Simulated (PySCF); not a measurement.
Gas-phase reaction: 2 GaH3 + O2 = 2 GaOH + 4 H

Method: PySCF energies plus ideal-gas RRHO corrections (1 bar). † marks an energy on the PBE0/def2-TZVP geometry and frequencies; other levels use their own. 6-31G* has spherical d functions here. Open shells (unrestricted): O2 (multiplicity 3), H (multiplicity 2); the rest are closed-shell singlets. B3LYP is the form with VWN-RPA correlation. Ga: all electrons, no relativistic terms. GaH3, GaOH: computed as isolated molecules; such fragments, hydroxides, amides, oligomers or adducts are transient or little studied in the gas. The harmonic model lacks anharmonicity and excited electronic states, which grow with temperature; levels with a mode under 35 cm⁻¹ are left out.

```json
[
 {"level": "B3LYP/6-31G*", "ΔE electronic, kJ": "384", "ΔH°(298 K), kJ": "353", "ΔS°(298 K), J/K": "312", "ΔG°(800 K), kJ": "92"},
 {"level": "HF/6-31G*", "ΔE electronic, kJ": "274", "ΔH°(298 K), kJ": "241", "ΔS°(298 K), J/K": "311", "ΔG°(800 K), kJ": "-20"},
 {"level": "HF/def2-TZVP†", "ΔE electronic, kJ": "231", "ΔH°(298 K), kJ": "199", "ΔS°(298 K), J/K": "312", "ΔG°(800 K), kJ": "-63"},
 {"level": "PBE/def2-TZVP†", "ΔE electronic, kJ": "329", "ΔH°(298 K), kJ": "297", "ΔS°(298 K), J/K": "312", "ΔG°(800 K), kJ": "35"},
 {"level": "PBE0/def2-QZVP†", "ΔE electronic, kJ": "335", "ΔH°(298 K), kJ": "303", "ΔS°(298 K), J/K": "312", "ΔG°(800 K), kJ": "41"},
 {"level": "PBE0/def2-SVP†", "ΔE electronic, kJ": "369", "ΔH°(298 K), kJ": "337", "ΔS°(298 K), J/K": "312", "ΔG°(800 K), kJ": "75"},
 {"level": "r2SCAN/def2-TZVP†", "ΔE electronic, kJ": "377", "ΔH°(298 K), kJ": "345", "ΔS°(298 K), J/K": "312", "ΔG°(800 K), kJ": "83"}
]
```
ΔH° is lowest at HF/def2-TZVP† and highest at B3LYP/6-31G*. No reference value is set beside these.
